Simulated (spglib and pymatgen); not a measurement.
MnPbO$_{3}$: one structure

The cell below is in an arbitrary setting: basis, origin, orientation and order of atoms are not standard.

```yaml
crystal:
  lattice:
    - [4.24181, -3.06613, 2.01316]
    - [4.80849, 13.37449, -3.96669]
    - [-7.84971, -10.18900, 7.41598]
  atoms:
    - { symbol: Mn, position: [0.09396, 0.21902, 0.06735] }
    - { symbol: Mn, position: [0.39446, 0.19992, 0.39335] }
    - { symbol: Mn, position: [0.61946, 0.39012, 0.39335] }
    - { symbol: Mn, position: [0.79346, 0.23812, 0.74135] }
    - { symbol: Mn, position: [0.56846, 0.04792, 0.74135] }
    - { symbol: Mn, position: [0.59396, 0.71902, 0.06735] }
    - { symbol: O, position: [0.43156, 0.94212, 0.23215] }
    - { symbol: O, position: [0.35666, 0.99442, 0.09275] }
    - { symbol: O, position: [0.39906, 0.00892, 0.59235] }
    - { symbol: O, position: [0.76676, 0.11252, 0.90255] }
    - { symbol: O, position: [0.78886, 0.42912, 0.54235] }
    - { symbol: O, position: [0.21856, 0.44952, 0.89835] }
    - { symbol: O, position: [0.81386, 0.97912, 0.59235] }
    - { symbol: O, position: [0.90786, 0.80312, 0.73135] }
    - { symbol: O, position: [0.30036, 0.15052, 0.89835] }
    - { symbol: O, position: [0.74386, 0.97512, 0.40335] }
    - { symbol: O, position: [0.44406, 0.46292, 0.73135] }
    - { symbol: O, position: [0.88756, 0.28752, 0.23635] }
    - { symbol: O, position: [0.28006, 0.63492, 0.40335] }
    - { symbol: O, position: [0.75636, 0.49592, 0.90255] }
    - { symbol: O, position: [0.96936, 0.98852, 0.23635] }
    - { symbol: O, position: [0.42116, 0.32552, 0.23215] }
    - { symbol: O, position: [0.83126, 0.44362, 0.04195] }
    - { symbol: O, position: [0.37406, 0.45892, 0.54235] }
    - { symbol: Pb, position: [0.33506, 0.78952, 0.72715] }
    - { symbol: Pb, position: [0.01266, 0.46812, 0.72715] }
    - { symbol: Pb, position: [0.17526, 0.96992, 0.40755] }
    - { symbol: Pb, position: [0.83326, 0.94762, 0.04595] }
    - { symbol: Pb, position: [0.85286, 0.64852, 0.40755] }
    - { symbol: Pb, position: [0.35466, 0.49042, 0.08875] }
```

### Question
Reduce this cell to its standard setting and name the space group.

### Answer
Monoclinic, point group 2/m, Pearson symbol mS60; the primitive cell holds 30 atoms. Sites, in one of the equivalent choices of origin:

Space group C2/c (No. 15); a = 5.6078 Å, b = 9.6814 Å, c = 13.8559 Å, α = γ = 90.00°, β = 92.10°

```csv
atom,site,symmetry,x,y,z
Mn,4a,-1,0.0000,0.0000,0.0000
Mn,8f,1,0.0174,0.6630,0.1549
Pb,4e,2,0.0000,0.0107,0.7500
Pb,8f,1,0.0005,0.3299,0.0893
O,4e,2,0.0000,0.5127,0.2500
O,8f,1,0.2777,0.2375,0.2351
O,8f,1,0.0618,0.1680,0.5799
O,8f,1,0.1904,0.0845,0.3995
O,8f,1,0.3031,0.0824,0.0583
```

The structure is the DFT-relaxed one (GGA, GGA+U or r2SCAN) of Materials Project entry mp-510672. By spglib and pymatgen, symprec 0.01 Å.
